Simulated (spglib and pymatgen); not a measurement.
**TaCu3TeSe2S in Cm**

Space group Cm (No. 8); a = 8.1421 Å, b = 8.1587 Å, c = 5.7664 Å, α = γ = 90.00°, β = 91.63°

```
atom  site  symmetry       x       y       z
----  ----  --------  ------  ------  ------
Ta      2a         m  0.0028  0.0000  0.0006
Cu      2a         m  0.0121  0.0000  0.5015
Cu      4b         1  0.2535  0.2415  0.0005
Te      2a         m  0.2329  0.5000  0.7288
Se      4b         1  0.0054  0.2463  0.2477
S       2a         m  0.2343  0.0000  0.7728
```

**Question.** Do the factor-group analysis of the Γ-point phonons.

**Answer.** Point group m, 8 atoms in the primitive cell, 24 modes. Γ = 14A' + 10A''. Acoustic: 2A' + A''. IR active: 12A' + 9A''. Raman active: 12A' + 9A''. Silent: none. (Labels as in phonopy's character tables, standard setting.)

**Question.** Which tensor components does the point group allow?

**Answer.** 
- Point group: m
- Centre of inversion: no
- Chiral (Sohncke) group: no
- Spontaneous polarisation: allowed, components x, z
- Dielectric tensor: 4 independent; non-zero ε11, ε22, ε33, ε13
- Piezoelectric tensor: 10 independent; non-zero d11, d12, d13, d15, d24, d26, d31, d32, d33, d35
- Elastic tensor: 13 independent; non-zero C11, C12, C13, C15, C22, C23, C25, C33, C35, C44, C46, C55, C66

(Cartesian frame: b along y, a along x; Voigt indices.)

The structure is the DFT-relaxed one (GGA, GGA+U or r2SCAN) of Materials Project entry mp-1218006. (spglib and pymatgen; tolerance 0.01 Å.)
